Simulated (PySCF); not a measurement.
Gas-phase reaction: Si3O3 + 2 SiCl3 = 3 SiOCl2 + 2 Si

Energies from PySCF, thermal terms from the rigid-rotor harmonic-oscillator model, ideal gas at 1 bar. † marks an energy on the PBE0/def2-TZVP geometry and frequencies; other levels use their own. CCSD(T) freezes the core. Open shells (unrestricted): SiCl3 (multiplicity 2), Si (multiplicity 3); the rest are closed-shell singlets. Spin-orbit splitting is ignored; it lowers the true energy and changes the entropy of Si. B3LYP is the form with VWN-RPA correlation. Si3O3, SiOCl2: computed as isolated molecules; such fragments, hydroxides, amides, oligomers or adducts are transient or little studied in the gas. CCSD(T) isn't extrapolated to the basis-set limit.

| level | ΔH°(298 K), kJ |
|---|---|
| B3LYP/def2-TZVP† | 922 |
| CCSD(T)/def2-TZVPP† | (withheld) |
| PBE0/def2-SVP† | 957 |
| PBE0/def2-TZVP | (withheld) |
| LDA/def2-TZVP† | 1039 |
| ωB97M-V/def2-TZVP† | 981 |
| ωB97X-V/def2-TZVP† | (withheld) |

Q: Fill in the missing entries.

A: 
- CCSD(T)/def2-TZVPP†, ΔH°(298 K), kJ: 906
- PBE0/def2-TZVP, ΔH°(298 K), kJ: 940
- ωB97X-V/def2-TZVP†, ΔH°(298 K), kJ: 969
